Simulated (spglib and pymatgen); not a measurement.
**TmMg2 structure problem**

```
CELL_PARAMETERS angstrom
      5.96441     0.00000     0.00000
     -2.98221     5.16533     0.00000
      0.00000     0.00000     9.73499
ATOMIC_POSITIONS crystal
  Tm 0.33333 0.66667 0.93586
  Tm 0.66667 0.33333 0.06414
  Tm 0.66667 0.33333 0.43586
  Tm 0.33333 0.66667 0.56414
  Mg 0.82840 0.65681 0.75000
  Mg 0.17160 0.34319 0.25000
  Mg 0.17160 0.82840 0.25000
  Mg 0.82840 0.17160 0.75000
  Mg 0.34319 0.17160 0.75000
  Mg 0.65681 0.82840 0.25000
  Mg 0.00000 0.00000 0.00000
  Mg 0.00000 0.00000 0.50000
```

Compute the reciprocal basis b1, b2, b3 (a_i·b_j = 2π δ_ij).

rows in 1/Å:
```
1.0534  0.6082  0.0000
0.0000  1.2164  0.0000
0.0000  0.0000  0.6454
```

Zone volume 0.8271 Å⁻³.

How many irreducible k-points remain of a Γ-centred 5×5×3 mesh, with time reversal?

10 of 75.

Structure: Materials Project mp-2214, relaxed with DFT. By spglib and pymatgen, symprec 0.01 Å.
